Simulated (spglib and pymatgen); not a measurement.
## K(FeSb3)4: a form to analyse

An unreduced description of a crystal follows.

```cif
data_Fe4KSb12
_chemical_formula_sum 'Fe4 K1 Sb12'
_space_group_name_H-M_alt 'P 1'
_space_group_IT_number 1
_cell_length_a 7.97180
_cell_length_b 9.20504
_cell_length_c 9.20504
_cell_angle_alpha 90.000
_cell_angle_beta 125.264
_cell_angle_gamma 54.736
loop_
_space_group_symop_operation_xyz
  'x, y, z'
loop_
_atom_site_label
_atom_site_type_symbol
_atom_site_fract_x
_atom_site_fract_y
_atom_site_fract_z
_atom_site_occupancy
Fe1 Fe 0.95986 0.91906 0.90909 1
Fe2 Fe 0.95986 0.41906 0.90909 1
Fe3 Fe 0.95986 0.41906 0.40909 1
Fe4 Fe 0.95986 0.91906 0.40909 1
K1 K 0.45986 0.91906 0.40909 1
Sb1 Sb 0.78018 0.75890 0.23144 1
Sb2 Sb 0.78424 0.41703 0.07128 1
Sb3 Sb 0.45986 0.25687 0.24893 1
Sb4 Sb 0.78018 0.75890 0.90706 1
Sb5 Sb 0.45986 0.58125 0.24893 1
Sb6 Sb 0.45986 0.25687 0.56925 1
Sb7 Sb 0.13548 0.74141 0.74690 1
Sb8 Sb 0.13548 0.42109 0.74690 1
Sb9 Sb 0.13954 0.07922 0.58674 1
Sb10 Sb 0.78424 0.09671 0.07128 1
Sb11 Sb 0.13954 0.07922 0.91112 1
Sb12 Sb 0.45986 0.58125 0.56925 1
```

Q: Find the space group, the conventional cell and the occupied Wyckoff positions.

A: Cubic, point group m-3, Pearson symbol cI34; the primitive cell holds 17 atoms. Sites, in one of the equivalent choices of origin:

Space group Im-3 (No. 204); a = b = c = 9.205 Å, α = β = γ = 90.00°

| atom | site | symmetry | x | y | z |
|---|---|---|---|---|---|
| K | 2a | m-3. | 0.0000 | 0.0000 | 0.0000 |
| Fe | 8c | .-3. | 0.2500 | 0.2500 | 0.2500 |
| Sb | 24g | m.. | 0.0000 | 0.3378 | 0.1602 |

The structure is the DFT-relaxed one (GGA, GGA+U or r2SCAN) of Materials Project entry mp-1212045. Worked out with spglib and pymatgen to 0.01 Å.
